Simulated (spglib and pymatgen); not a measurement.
A powder of Hf₃Sn is tetragonal.

Simulated powder pattern, Mo Kα, λ = 0.71073 Å (kinematic, ideal powder, no thermal factors, no anomalous dispersion; the 18 strongest lines at most, above 1 %, up to 2θ = 45°):

```csv
2θ (°),I/Imax (%)
10.44,2.1
16.02,100
17.41,20
19.04,32
25.91,27
27.06,12
29.60,18
31.60,30
32.36,14
35.24,2.7
38.64,3.9
40.36,6.8
40.53,13
42.07,5.9
42.67,5.6
43.42,5.3
44.99,4.7
```

### Question
Assign Miller indices and find the cell.

### Answer
Centring I, a = b = 4.2967 Å, c = 9.3907 Å, α = β = γ = 90.00°. Lines: 10.44° (101), 16.02° (112), 17.41° (004), 19.04° (200), 25.91° (204), 27.06° (220), 29.60° (116), 31.60° (312), 32.36° (224), 35.24° (008), 38.64° (400), 40.36° (208), 40.53° (316), 42.07° (332), 42.67° (404), 43.42° (420), 44.99° (228). The structure behind the pattern has space group I4/mmm (No. 139); the lines alone need not fix it.

Structure: Materials Project mp-1184633, relaxed with DFT. (spglib and pymatgen; tolerance 0.01 Å.)
